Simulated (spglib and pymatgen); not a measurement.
Simulated powder pattern, Fe Kα, λ = 1.93735 Å (kinematic, ideal powder, no thermal factors, no anomalous dispersion; the 14 strongest lines at most, above 1 %, up to 2θ = 90°):

```csv
2θ (°),I/Imax (%)
18.11,49
25.35,100
26.07,74
30.33,50
36.68,52
40.72,57
45.56,32
45.99,39
60.22,17
63.09,20
68.12,16
72.95,15
73.28,17
81.53,17
```

Question: Which structure gives this pattern?
A) Te2(PO4)3, R-3, hexagonal axes (No. 148), a = b = 8.5892 Å, c = 21.9373 Å, α = β = 90.00°, γ = 120.00°
B) PNO, Cc (No. 9), a = 6.5560 Å, b = 6.5722 Å, c = 4.6200 Å, α = γ = 90.00°, β = 130.96°
C) Tm2TeO2, P-3m1 (No. 164), a = b = 3.8311 Å, c = 7.0864 Å, α = β = 90.00°, γ = 120.00°
D) GaPO4, I-4 (No. 82), a = b = 4.8987 Å, c = 7.4150 Å, α = β = γ = 90.00°

Answer: A, Te2(PO4)3, R-3, hexagonal axes (No. 148), a = b = 8.5892 Å, c = 21.9373 Å, α = β = 90.00°, γ = 120.00°

Other candidates: Tm2TeO2, DFT-relaxed, Materials Project mp-754827; PNO, DFT-relaxed, Materials Project mp-36066; GaPO4, DFT-relaxed, Materials Project mp-677335.

The structure is the DFT-relaxed one (GGA, GGA+U or r2SCAN) of Materials Project entry mp-766504. By spglib and pymatgen, symprec 0.01 Å.
